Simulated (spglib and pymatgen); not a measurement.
# Sr2YbNbO6 structure problem

```yaml
crystal:
  lattice:
    - [5.83973, 0.00000, 0.00000]
    - [0.00000, 6.01005, 0.00000]
    - [-5.80874, 0.00000, 8.31976]
  atoms:
    - { symbol: Sr, position: [0.73297, 0.45175, 0.24664] }
    - { symbol: Sr, position: [0.26703, 0.54825, 0.75336] }
    - { symbol: Sr, position: [0.26703, 0.95175, 0.25336] }
    - { symbol: Sr, position: [0.73297, 0.04825, 0.74664] }
    - { symbol: Yb, position: [0.50000, 0.00000, 0.00000] }
    - { symbol: Yb, position: [0.50000, 0.50000, 0.50000] }
    - { symbol: Nb, position: [0.00000, 0.00000, 0.50000] }
    - { symbol: Nb, position: [0.00000, 0.50000, 0.00000] }
    - { symbol: O, position: [0.85908, 0.03422, 0.26700] }
    - { symbol: O, position: [0.14092, 0.96578, 0.73300] }
    - { symbol: O, position: [0.14092, 0.53422, 0.23300] }
    - { symbol: O, position: [0.85908, 0.46578, 0.76700] }
    - { symbol: O, position: [0.68062, 0.30752, 0.95679] }
    - { symbol: O, position: [0.31938, 0.69248, 0.04321] }
    - { symbol: O, position: [0.31938, 0.80752, 0.54321] }
    - { symbol: O, position: [0.68062, 0.19248, 0.45679] }
    - { symbol: O, position: [0.75645, 0.72747, 0.44608] }
    - { symbol: O, position: [0.24355, 0.27253, 0.55392] }
    - { symbol: O, position: [0.24355, 0.22747, 0.05392] }
    - { symbol: O, position: [0.75645, 0.77253, 0.94608] }
```

Task: Give it as an XYZ file.

Result: 
```xyz
20
Lattice="5.8397 0.0000 0.0000 0.0000 6.0100 0.0000 -5.8087 0.0000 8.3198" Properties=species:S:1:pos:R:3 pbc="T T T"
Sr     2.8477     2.7150     2.0520
Sr    -2.8167     3.2950     6.2678
Sr     0.0877     5.7201     2.1079
Sr    -0.0567     0.2900     6.2119
Yb     2.9199     0.0000     0.0000
Yb     0.0155     3.0050     4.1599
Nb    -2.9044     0.0000     4.1599
Nb     0.0000     3.0050     0.0000
O      3.4659     0.2057     2.2214
O     -3.4349     5.8044     6.0984
O     -0.5305     3.2107     1.9385
O      0.5615     2.7994     6.3813
O     -1.5831     1.8482     7.9603
O      1.6141     4.1618     0.3595
O     -1.2903     4.8532     4.5194
O      1.3213     1.1568     3.8004
O      1.8263     4.3721     3.7113
O     -1.7953     1.6379     4.6085
O      1.1091     1.3671     0.4486
O     -1.0781     4.6429     7.8712
```

Structure: Materials Project mp-10093, relaxed with DFT. Worked out with spglib and pymatgen to 0.01 Å.
